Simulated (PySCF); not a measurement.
Gas-phase reaction: 6 CH3 = 3 CH4 + C3H6 (propylene)

Method: PySCF energies (xtb for GFN2) plus ideal-gas RRHO corrections (1 bar). The comparison is the NASA 1993 polynomial table, which mixes measured and estimated data. † marks an energy on the PBE0/def2-TZVP geometry and frequencies; other levels use their own. CCSD(T) freezes the core. Open shells (unrestricted): CH3 (multiplicity 2); the rest are closed-shell singlets. GFN2 has no spin-polarisation term. CCSD(T) isn't extrapolated to the basis-set limit; its ΔH°(298 K) is -1056.5 kJ in def2-SVP and -1055.7 kJ in def2-TZVPP. The harmonic model lacks anharmonicity and excited electronic states, which grow with temperature; levels with a mode under 35 cm⁻¹ are left out. Internal rotation in C3H6 (propylene) is treated as a harmonic vibration of one conformer, which makes the entropy rough.

```tsv
level	ΔH°(298 K), kJ	minus table	ΔG°(1000 K), kJ
table	-1085.5	-	-728.0
BLYP/def2-TZVP†	-1024.3	61.2	-657.7
CCSD(T)/def2-SVP†	-1056.5	29.0	-689.9
CCSD(T)/def2-TZVPP†	-1055.7	29.8	-689.1
GFN2-xTB	-1471.6	-386.1	-1103.6
ωB97M-V/def2-TZVP†	-1088.2	-2.7	-721.6
```
